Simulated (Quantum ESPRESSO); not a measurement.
```yaml
crystal:
  lattice:
    - [8.27706, 0.00000, 0.00000]
    - [0.00000, 4.40434, 2.48102]
    - [0.00000, -4.40434, 2.48102]
  atoms:
    - { symbol: Si, position: [0.93733, 0.66868, 0.34024] }
    - { symbol: Si, position: [0.06267, 0.34024, 0.66868] }
    - { symbol: Si, position: [0.56267, 0.66868, 0.34024] }
    - { symbol: Si, position: [0.43733, 0.34024, 0.66868] }
    - { symbol: O, position: [0.00000, 0.60342, 0.60342] }
    - { symbol: O, position: [0.50000, 0.60342, 0.60342] }
    - { symbol: O, position: [0.54332, 0.03193, 0.46533] }
    - { symbol: O, position: [0.45668, 0.46533, 0.03193] }
    - { symbol: O, position: [0.95668, 0.03193, 0.46533] }
    - { symbol: O, position: [0.04332, 0.46533, 0.03193] }
    - { symbol: O, position: [0.25000, 0.26123, 0.57361] }
    - { symbol: O, position: [0.75000, 0.57361, 0.26123] }
```
The cell comes from the Materials Project (a computed structure). It is SiO2 in Ama2; whether this form has been observed was not checked. Stability against distortions was not tested. Forces on the atoms reach 0.14 eV/Å at this level.

A lattice sum over point charges, one formal value an element (Si +4, O -2), with no Sternheimer factor, costs far less than a self-consistent run. Taken along the main axis of each site's self-consistent tensor, it gives:

```
site                    V along that axis, point charges (a.u.)
----------------------  ---------------------------------------
O1 (atoms 5, 6)                                           0.420
O2 (atoms 7, 8, 9, 10)                                    0.431
O3 (atoms 11, 12)                                         0.436
```

### Question
How do the values of PBE PAW (JTH datasets; density from pw.x of a modified build of Quantum ESPRESSO, gradients reconstructed from it by a script) compare?

### Answer
```tsv
site	Vzz, PAW (a.u.)	PAW over point charges
O1	0.919	2.2
O2	0.933	2.2
O3	0.938	2.2
```
  Cores are frozen. Against all-electron runs on small test molecules, this scheme's |Vzz| missed by −2 to +6 % on O.
